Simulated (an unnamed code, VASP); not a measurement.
# Cross-check of HfCl2 (2H-HfCl2 bilayer, 2H (AA')) between VASP and the unnamed code

Aim: how closely do two programs agree when they are given the same cell, functional and k mesh? Of the first pair: The structure shown is the start of the unnamed-code relaxation below; VASP solves that cell, so the two are compared at the walk's first step.

Method: plane waves, with VASP 6.6.1 beside it; PBE with D3(BJ), in the unnamed code.

### Step 1. The starting structure

The cell holds 6 atoms: 4 Cl and 2 Hf. Its edges and angles: a = 3.561 Å, b = 3.561 Å, c = 44.034 Å, α = 90.0°, β = 90.0°, γ = 120.0°. Vacuum lies along c. The height across the vacuum is the one that the program set for its solve, not the one typed.

### Step 2. The unnamed code: relaxation, PBE with D3(BJ)

The unnamed code runs on its default PAW (the set named soft_2) files.

The two programs are compared at the cell with which this relaxation starts, whose forces are those of its first step.

File input.yaml:

```yaml
crystal:
  lattice:
    - [3.5607, 0.0, 0.0]
    - [-1.78035, 3.0836566553, 0.0]
    - [0.0, 0.0, 28.1169069182]
  atoms:
    - { symbol: Cl, position: [0.3333333333, 0.6666666667, 0.3200921078] }
    - { symbol: Hf, position: [0.0, 0.0, 0.3824825668] }
    - { symbol: Cl, position: [0.3333333333, 0.6666666667, 0.4448730259] }
    - { symbol: Cl, position: [0.0, 0.0, 0.5551269741] }
    - { symbol: Hf, position: [0.3333333333, 0.6666666667, 0.6175174332] }
    - { symbol: Cl, position: [0.0, 0.0, 0.6799078922] }
  periodic: [true, true, false]
kpoints:
  mp_grid: { grid: [9, 9, 1] }
hamiltonian:
  xc: pbe
  dispersion: d3bj
scf:
  occupations: { method: fermi_dirac, width: 0.05 }
relax:
  f_tol: 0.01
  max_steps: 90
  cell: {}
```

Started as:

```sh
dft run input.yaml --threads 4 --pin off --max-ram 8192MiB --backend cpu --events-out ev --progress --plain --runs-dir out
```

Numbers of over 12 decimals in the logs are rounded to 6 here.

Output:

```text
Warning: crystal.periodic: the lattice vector that does not repeat stood 0.000° off the slab's normal, 28.117 Å along it as the deck builds it. The run solves the slab on a vector along the normal, 44.034 Å long, with every atom where it was (on the deck's vector they left 18.00 Å outside them, and the widest stretch free of ions among them is 3.10 Å). A fractional position that the run reports is one of the run's ce [...]
crystal.periodic: the lattice vector that does not repeat stood 0.000° off the slab's normal, 28.117 Å along it as the deck builds it. The run solves the slab on a vector along the normal, 44.034 Å long, with every atom where it was (on the deck's vector they left 18.00 Å outside them, and the widest stretch free of ions among them is 3.10 Å). A fractional position that the run reports is one of the run's cell, which [...]
Engine: dft, x86_64-unknown-linux-gnu
Pseudopotentials: kind: paw
Pseudopotential: Cl, paw, valence charge 7, recommended cutoff 420 eV (normal), Cl.paw
Pseudopotential: Hf, paw, valence charge 26, recommended cutoff 420 eV (normal), Hf.paw
Functional definition: PBE
  parameter kappa = 0.804
  parameter beta = 0.066725
  exchange = pbe_x(kappa = kappa, mu = beta*pi^2/3)
  correlation = pbe_c(beta = beta)
Crystal: 6 atoms, lattice volume = 483.490 Å³
Basis set: ecut = 420 eV, 9333 PW (Γ), exchange–correlation on 48×48×600 points (8 copies of the dense FFT grid, shifted against one another)
Bands: 48, of which v1, the nominal top of the filled ones, is band 40 counted from 1 (39 counted from 0)
Symmetry: 12 space group operations
Space group: P-3m1 (ITA 164), of the structure as read, at distance tolerance 7.8e-5 Å
k-points: 12 of 81
Non-local potential: Cl, projectors of the file, l = 0: 2, l = 1: 2, l = 2: 2
Non-local potential: Hf, projectors of the file, l = 0: 3, l = 1: 2, l = 2: 2, l = 3: 3
PAW form: soft (Blöchl's): semilocal exchange-correlation on the pseudo side does not see the compensation charge
PAW one-centre angular grid: Cl, 110 points (default); XC on 64 Gauss nodes
PAW one-centre angular grid: Hf, 590 points (default); XC on 64 Gauss nodes
Initial density: superposition of atomic densities (neutral atoms: chi_scale 0, normalization atom), corrected by the library's trained network
Initial wavefunctions: pseudopotential atomic-orbital guess
Functional: x = pbe(κ = 0.804, μ = 0.219515), c = pbe(β = 0.066725)
SCF iter   1: F=—  HF=-35770.456513 eV  |F-HF|=—  |Δ(HF+E_count)|=         —  Δρ=2.38e-3  dr2=3.74e-2  ethr=1.77e-3  ⟨swp⟩=12.2  Hψ=3222  notcnv=0
[...]
SCF 4 converged in 7 iterations: F = -35771.289441 eV  dr2 = 1.13e-7
relax step   4: F+E_penalty+E_count = -35771.28944051 eV  Δ(F+E_penalty+E_count) = -4.150e-2 eV  max|allowed force component| = 2.444e-2 eV/Å  Δτ_max = 0.1485 Å  P = -0.259 N/m  Ω = 419.952 Å³  energy of the carried Pulay correction = +1.551e-3 eV  fix = [c, alpha, beta]  reactions: c -0.000 N/m  (7 SCF iters, dr2 threshold 6.00e-7 eV, accepted)
[...]
relax step   5: F+E_penalty+E_count = -35771.29155378 eV  Δ(F+E_penalty+E_count) = -2.113e-3 eV  max|allowed force component| = 1.194e-2 eV/Å  Δτ_max = 0.0344 Å  P = -0.102 N/m  Ω = 419.641 Å³  energy of the carried Pulay correction = +1.559e-3 eV  fix = [c, alpha, beta]  reactions: c -0.000 N/m  (7 SCF iters, dr2 threshold 4.15e-8 eV, accepted)
[...]
relax step   6: F+E_penalty+E_count = -35771.29221593 eV  Δ(F+E_penalty+E_count) = -6.621e-4 eV  max|allowed force component| = 8.680e-3 eV/Å  Δτ_max = 0.0407 Å  P = -0.023 N/m  Ω = 419.518 Å³  energy of the carried Pulay correction = +1.562e-3 eV  fix = [c, alpha, beta]  reactions: c -0.000 N/m  (8 SCF iters, dr2 threshold 8.92e-9 eV, accepted)
[...]
relax step   7: F+E_penalty+E_count = -35771.29069216 eV  Δ(F+E_penalty+E_count) = +1.524e-3 eV  max|allowed force component| = 8.396e-3 eV/Å  Δτ_max = 0.0000 Å  P = -0.024 N/m  Ω = 419.518 Å³  fix = [c, alpha, beta]  reactions: c -0.000 N/m  stress off target by 2.43e-2 N/m on what of the cell is left free  SCF on the basis re-selected at this cell (its energy is not comparable with the rows above)  (8 SCF iters)
basis re-selected at this cell: Δ(F+E_penalty+E_count) = +1.524e-3 eV, ΔP = -0.001 N/m vs the last step (what re-selecting the basis moved, of the pressure what is left beyond the Pulay correction that the steps carried, after the strain that the cell walked since its last selection, with what the two solves' SCF thresholds leave and, on support functions, any second-order correction that the steps lacked; it is no m [...]
SCF converged after 8 iterations
Free energy (F): -35771.290692 eV
Harris-Foulkes:  -35771.290692 eV  (|F-HF|=2.62e-10)
Internal energy: -35771.290673 eV  (E = F + TS)
E sigma→0 (E₀):  -35771.290683 eV
Entropy (-TS):   -0.000019 eV (-0.003 meV/atom)
Fermi energy:    -3.275166 eV
--- Per-component energies (eV) ---
  E_band       = -1573.713695
  E_kinetic    = 1495.031362
  E_local      = -444171.009014  (includes V_loc(G=0)·N_el)
  E_nonlocal   = -2375.593487
  E_hartree    = 220816.686644
  E_xc         = -1029.155968
  E_vxc        = -1022.024487  (∫ρ·V_xc dr)
  E_paw        = -16489.172446  (= ΣΔE_a)
  E_vpaw       = 2866.508000  (= ΣTr[D̂ρ^β])
  E_aug_tail   = 0.000353  (compensation charges beyond the density's cutoff)
  E_ewald      = 205983.479110
  E_disp       = -1.557227  (pairwise vdW)
  E_smearing   = -0.000019  (= −TS)
  E_closure    = -0.000000  (closes the sum)
  Σ components = -35771.290692   (vs F -35771.290692, Δ=0.00e0)
--- Forces (eV/Å), atoms counted from 1 ---
  atom   1  Cl     0.00000000    -0.00000000     0.00062736
  atom   2  Hf    -0.00000000     0.00000000     0.00128968
  atom   3  Cl     0.00000000    -0.00000000    -0.00839562
  atom   4  Cl    -0.00000000     0.00000000     0.00839562
  atom   5  Hf     0.00000000    -0.00000000    -0.00128968
  atom   6  Cl    -0.00000000     0.00000000    -0.00062736
  max |Σ_I F_I| component: 4.63e-18 eV/Å
--- 2D stress c σ (N/m, compression-positive) ---
       -0.024277       0.000000      -0.000000
       -0.000000      -0.024277      -0.000000
       -0.000000      -0.000000      -0.000000
  P = ½ c Tr σ = -0.0243 N/m
--- Relaxed structure (6 steps of the walk, 6 accepted, 1 SCFs on fresh bases) ---
  F+E_penalty+E_count = -35771.29069216 eV   max|allowed force component| = 8.396e-3 eV/Å   (the final SCF, on the basis selected at the relaxed cell)
  cell:  # Å, volume = 419.5180 Å³
    - [3.316781, 0.0, 0]
    - [-1.658391, 2.872417, 0]
    - [0, 0, 44.033814]
  atoms:
    - { symbol: Cl, position: [0.333333, 0.666667, 0.205894] }
    - { symbol: Hf, position: [-2.834735790852377e-17, -5.5511151234489e-17, 0.245312] }
    - { symbol: Cl, position: [0.333333, 0.666667, 0.284629] }
    - { symbol: Cl, position: [-3.096387321905499e-17, -5.5511151234489e-17, 0.353900] }
    - { symbol: Hf, position: [0.333333, 0.666667, 0.393218] }
    - { symbol: Cl, position: [-3.2455492702139474e-17, -5.5511151234489e-17, 0.432636] }
```

Elapsed: 20 s, on 4 threads of Intel Xeon 6975P-C (Granite Rapids), shared host; peak memory 1 GiB.

### Step 3. VASP: single point, PBE with D3(BJ), start cell, pair 1

The same cell, functional, mesh and smearing now go to VASP, with its own data sets.

Lines of VASP's logs that name or quote its potential files are left out.

File INCAR:

```
SYSTEM = HfCl2
PREC = Accurate
ENCUT = 400
EDIFF = 1E-06
NELM = 120
ISMEAR = -1
SIGMA = 0.05
LREAL = .FALSE.
ALGO = Normal
GGA = PE
IVDW = 12
NBANDS = 30
LASPH = .TRUE.
LORBIT = 11
LWAVE = .FALSE.
LCHARG = .FALSE.
ISIF = 2
LDIPOL = .TRUE.
IDIPOL = 3
DIPOL = 0.5 0.5 0.319
LVHAR = .TRUE.
GGA_COMPAT = .FALSE.
EFERMI = MIDGAP
NELMDL = -8
KPAR = 2
```

File POSCAR:

```
HfCl2
1.0
    3.5607000000      0.0000000000      0.0000000000
   -1.7803500000      3.0836570000      0.0000000000
    0.0000000000      0.0000000000     44.0338140000
Cl Hf
4 2
Direct
    0.3333332793      0.6666665586      0.2043883821
    0.3333332793      0.6666665586      0.2840647190
    0.0000000000      0.0000000000      0.3544651617
    0.0000000000      0.0000000000      0.4341415213
    0.0000000000      0.0000000000      0.2442265619
    0.3333332793      0.6666665586      0.3943033415
```

File KPOINTS:

```
Automatic mesh
0
Gamma
9 9 1
0 0 0
```

PAW data sets: Cl and Hf_pv (PBE family, release 64).

Started as:

```sh
mpirun -np 2 vasp_std
```

Output:

```text
[banner, memory and clock lines left out]
running    2 mpi-ranks, on    1 nodes
 distrk:  each k-point on    1 cores,    2 groups
 distr:  one band on    1 cores,    1 groups

 POSCAR found type information on POSCAR ClHf
 POSCAR found :  2 types and       6 ions
 LDA part: xc-table for (Slater+PW92), standard interpolation
 POSCAR, INCAR and KPOINTS ok, starting setup
 FFT: planning ... GRIDC
 FFT: planning ... GRID_SOFT
 FFT: planning ... GRID
 WAVECAR not read
 entering main loop
       N       E                     dE             d eps       ncg     rms          rms(c)
DAV:   1     0.333603611270E+03    0.33360E+03   -0.18339E+04   912   0.989E+02
DAV:   2     0.165065046616E+02   -0.31710E+03   -0.30811E+03  1018   0.224E+02
DAV:   3    -0.351956007908E+02   -0.51702E+02   -0.51246E+02   858   0.891E+01
DAV:   4    -0.370987261400E+02   -0.19031E+01   -0.18888E+01   954   0.195E+01
DAV:   5    -0.371602657239E+02   -0.61540E-01   -0.61430E-01   970   0.328E+00
DAV:   6    -0.371620759390E+02   -0.18102E-02   -0.18087E-02   968   0.575E-01
DAV:   7    -0.371621572092E+02   -0.81270E-04   -0.81236E-04  1032   0.102E-01
DAV:   8    -0.371621604216E+02   -0.32124E-05   -0.32107E-05   944   0.189E-02    0.468E+01
DAV:   9    -0.358021682798E+02    0.13600E+01   -0.30611E+00   846   0.747E+00    0.304E+01
DAV:  10    -0.357198356695E+02    0.82333E-01   -0.20480E+00   916   0.651E+00    0.289E+00
DAV:  11    -0.356439056802E+02    0.75930E-01   -0.37930E-01   830   0.292E+00    0.134E+00
DAV:  12    -0.356437035495E+02    0.20213E-03   -0.22995E-02   978   0.731E-01    0.594E-01
DAV:  13    -0.356430982986E+02    0.60525E-03   -0.50784E-03   890   0.302E-01    0.467E-01
DAV:  14    -0.356427981752E+02    0.30012E-03   -0.10471E-03   924   0.152E-01    0.113E-01
[...]
DAV:  22    -0.356431753848E+02   -0.24184E-04   -0.80728E-07   612   0.262E-03    0.297E-03
DAV:  23    -0.356432076769E+02   -0.32292E-04   -0.12691E-06   622   0.308E-03    0.205E-03
DAV:  24    -0.356432131281E+02   -0.54512E-05   -0.91355E-08   558   0.194E-03    0.495E-04
DAV:  25    -0.356432259154E+02   -0.12787E-04   -0.49450E-07   576   0.194E-03    0.104E-03
DAV:  26    -0.356432275263E+02   -0.16109E-05   -0.59484E-08   560   0.111E-03    0.333E-04
DAV:  27    -0.356432295933E+02   -0.20670E-05   -0.51899E-08   546   0.625E-04    0.183E-04
DAV:  28    -0.356432312581E+02   -0.16648E-05   -0.91241E-08   568   0.524E-04    0.191E-04
DAV:  29    -0.356432317834E+02   -0.52523E-06   -0.17346E-08   522   0.322E-04
   1 F= -.36963212E+02 E0= -.36963208E+02  d E =-.716859E-05
```

Hardware: 2 MPI ranks of Intel Xeon Platinum 8375C at 2.90GHz (Ice Lake), shared host.

From OUTCAR (step 3):

```text
ion  position               nearest neighbor table
   1  0.333  0.667  0.204-   5 2.70   5 2.70   5 2.70
   2  0.333  0.667  0.284-   5 2.70   5 2.70   5 2.70
   3  0.000  0.000  0.354-   6 2.70   6 2.70   6 2.70
   4  0.000  0.000  0.434-   6 2.70   6 2.70   6 2.70
   5  0.000  0.000  0.244-   2 2.70   2 2.70   2 2.70   1 2.70   1 2.70   1 2.70
   6  0.333  0.667  0.394-   3 2.70   4 2.70   3 2.70   4 2.70   3 2.70   4 2.70

  LATTYP: Found a hexagonal cell.
 ALAT       =     3.5607000000
 C/A-ratio  =    12.3666172382

 Subroutine GETGRP returns: Found 12 space group operations
 (whereof  6 operations were pure point group operations)

The static configuration has the point symmetry C_3v.
 The point group associated with its full space group is D_3d.

 Found     12 irreducible k-points:

   k-points           NKPTS =     12   k-points in BZ     NKDIM =     12   number of bands    NBANDS=     30

   dimension x,y,z NGX =    24 NGY =   24 NGZ =  288
   dimension x,y,z NGXF=    48 NGYF=   48 NGZF=  576

   ENCUT  =  400.0 eV  29.40 Ry    5.42 a.u.   5.81  5.81 71.81*2*pi/ulx,y,z

   NELECT =      48.0000    total number of electrons

 k-points in reciprocal lattice and weights: Automatic mesh
   0.00000000  0.00000000  0.00000000       0.012
   0.11111111 -0.00000000  0.00000000       0.074
   0.22222222 -0.00000000  0.00000000       0.074
   0.33333333 -0.00000000  0.00000000       0.074
   0.44444444 -0.00000000  0.00000000       0.074
   0.11111111  0.11111111  0.00000000       0.074
   0.22222222  0.11111111  0.00000000       0.148
   0.33333333  0.11111111  0.00000000       0.148
   0.44444444  0.11111111  0.00000000       0.074
   0.22222222  0.22222222  0.00000000       0.074
   0.33333333  0.22222222  0.00000000       0.148
   0.33333333  0.33333333  0.00000000       0.025

 dipolmoment           0.000000      0.000000      0.000001 electrons x Angstroem

 average (electrostatic) potential at core
       1 -99.1836       2 -99.1878       3 -99.1878       4 -99.1835       5 -45.3693
       6 -45.3693

 E-fermi :  -0.9735

 k-point     1 :       0.0000    0.0000    0.0000
  band No.  band energies     occupation
    ...
     20      -5.9779      2.00000
     21      -5.9417      2.00000
     22      -5.9417      2.00000
     23      -1.9939      2.00000
     24      -1.7789      2.00000
     25      -0.4585      0.00007
     26      -0.2865      0.00000
     27      -0.2811      0.00000
     28      -0.2811      0.00000
     29      -0.2453      0.00000
    ...

 k-point     2 :       0.1111   -0.0000    0.0000
  band No.  band energies     occupation
    ...
     20      -6.1400      2.00000
     21      -6.0844      2.00000
     22      -6.0441      2.00000
     23      -1.9749      2.00000
     24      -1.8736      2.00000
     25      -0.3654      0.00001
     26      -0.3514      0.00001
     27      -0.1343      0.00000
     28      -0.0953      0.00000
     29       0.0476      0.00000
    ...

 k-point     3 :       0.2222   -0.0000    0.0000
  band No.  band energies     occupation
    ...
     20      -6.2936      2.00000
     21      -6.2197      2.00000
     22      -6.1703      2.00000
     23      -2.1401      2.00000
     24      -2.0917      2.00000
     25      -0.2726      0.00000
     26      -0.1372      0.00000
     27       0.3242      0.00000
     28       0.3652      0.00000
     29       0.3687      0.00000
    ...

 Edisp (eV)   -1.31998

  Total     -10.94748   -10.94748    -6.20043     0.00000     0.00000     0.00000
  in kB     -36.27747   -36.27748   -20.54682     0.00000     0.00000     0.00000
  external pressure =      -31.03 kB  Pullay stress =        0.00 kB

  energy-cutoff  :      400.00
  volume of cell :      483.49
      direct lattice vectors                 reciprocal lattice vectors
     3.560700000  0.000000000  0.000000000     0.280843654  0.162145141  0.000000000
    -1.780350000  3.083657000  0.000000000     0.000000000  0.324290283  0.000000000
     0.000000000  0.000000000 44.033814000     0.000000000  0.000000000  0.022709820

 POSITION                                       TOTAL-FORCE (eV/Angst)
 -----------------------------------------------------------------------------------
      0.00000      2.05577      9.00000        -0.000000     -0.000000      0.844597
      0.00000      2.05577     12.50845         0.000000      0.000000     -0.864027
      0.00000      0.00000     15.60845        -0.000000      0.000000      0.864027
      0.00000      0.00000     19.11691         0.000000      0.000000     -0.844597
      0.00000      0.00000     10.75423         0.000000      0.000000      0.038687
      0.00000      2.05577     17.36268        -0.000000     -0.000000     -0.038687
 -----------------------------------------------------------------------------------
    total drift:                                0.000000      0.000730      0.001128

  FREE ENERGIE OF THE ION-ELECTRON SYSTEM (eV)
  ---------------------------------------------------
  free  energy   TOTEN  =       -36.9632118519 eV

  energy  without entropy=      -36.9632046833  energy(sigma->0) =      -36.96320827

 vacuum level on the upper side and lower side of the slab         2.505         2.505

 total charge
# of ion       s       p       d       tot
------------------------------------------
    1        1.598   3.496   0.000   5.095
    2        1.599   3.497   0.000   5.096
    3        1.599   3.497   0.000   5.096
    4        1.598   3.496   0.000   5.095
    5        0.217   6.270   1.497   7.984
    6        0.217   6.270   1.497   7.984
--------------------------------------------------
tot          6.829  26.525   2.994  36.348

[... 3 further parts left out ...]
```

(Continued in part 2 of 2.)

[Lines on the potential files, build, host, timing and source positions are cut from VASP's logs without a mark.]

[Logs are printed without paths, hosts, clocks, repeated set-up lines and the standing remarks that a program may print on its own settings, such as how far it seeks lower states.]

[Hosts, paths, dates, database ids (printed as entryN), source tags and the programs' standing remarks are cut or masked in the printed files.]

[VASP runs that did not converge can be left out without a line of their own.]
